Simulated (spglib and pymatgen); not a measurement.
```cif
data_Cu16Sc4Sn4
_chemical_formula_sum 'Sc4 Cu16 Sn4'
_space_group_name_H-M_alt 'F-43m'
_space_group_IT_number 216
_space_group_name_Hall 'F -4 2 3'
_cell_length_a 7.10488
_cell_length_b 7.10488
_cell_length_c 7.10488
_cell_angle_alpha 90.000
_cell_angle_beta 90.000
_cell_angle_gamma 90.000
loop_
_atom_site_label
_atom_site_type_symbol
_atom_site_symmetry_multiplicity
_atom_site_Wyckoff_symbol
_atom_site_fract_x
_atom_site_fract_y
_atom_site_fract_z
_atom_site_occupancy
Sc1 Sc 4 a 0.00000 0.00000 0.00000 1
Cu1 Cu 16 e 0.37444 0.37444 0.37444 1
Sn1 Sn 4 d 0.75000 0.75000 0.75000 1
```

Q: What layers does a cut along (001) meet, and what is the surface unit cell?

A: Surface mesh 5.024 Å × 5.024 Å, angle 90.0°, area 25.24 Å². The stacking repeats (up to a lateral shift) every 3.552 Å. Layers (atoms within 0.1 Å grouped), per mesh:

| layer | height (Å) | atoms | gap to next (Å) |
|---|---|---|---|
| 1 | 0.00 | Cu2 | 0.88 |
| 2 | 0.88 | Sn | 0.88 |
| 3 | 1.77 | Cu2 | 0.89 |
| 4 | 2.66 | Sc | 0.89 |

Structure: Materials Project mp-1072944, relaxed with DFT. Worked out with spglib and pymatgen to 0.01 Å.
